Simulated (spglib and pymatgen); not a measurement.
Space group P-62m (No. 189); a = b = 7.333 Å, c = 3.921 Å, α = β = 90.00°, γ = 120.00°

```tsv
atom	site	symmetry	x	y	z
Sm	3f	m2m	0.0000	0.4069	0.0000
Zn	3g	m2m	0.2441	0.2441	0.5000
Pd	1a	-62m	0.0000	0.0000	0.0000
Pd	2d	-6..	0.3333	0.6667	0.5000
```

Question: Describe the stacking of atomic layers parallel to (101) and the surface mesh of an ideal cut.

Answer: Surface mesh 7.333 Å × 8.316 Å, angle 116.2°, area 54.73 Å². The stacking repeats (up to a lateral shift) every 3.337 Å. Layers (atoms within 0.1 Å grouped), per mesh:

```json
[
 {"layer": "1", "height (Å)": "0.00", "atoms": "Pd", "gap to next (Å)": "0.30"},
 {"layer": "2", "height (Å)": "0.30", "atoms": "Zn", "gap to next (Å)": "0.50"},
 {"layer": "3", "height (Å)": "0.80", "atoms": "Sm", "gap to next (Å)": "0.31"},
 {"layer": "4", "height (Å)": "1.11", "atoms": "Zn", "gap to next (Å)": "0.31"},
 {"layer": "5", "height (Å)": "1.42", "atoms": "Sm", "gap to next (Å)": "0.50"},
 {"layer": "6", "height (Å)": "1.93", "atoms": "Zn", "gap to next (Å)": "0.30"},
 {"layer": "7", "height (Å)": "2.22", "atoms": "Pd", "gap to next (Å)": "0.56"},
 {"layer": "8", "height (Å)": "2.78", "atoms": "Sm Pd", "gap to next (Å)": "0.56"}
]
```

Coordinates from mp-1080449 of the Materials Project (computed, not measured). Analysis: spglib and pymatgen, 0.01 Å.
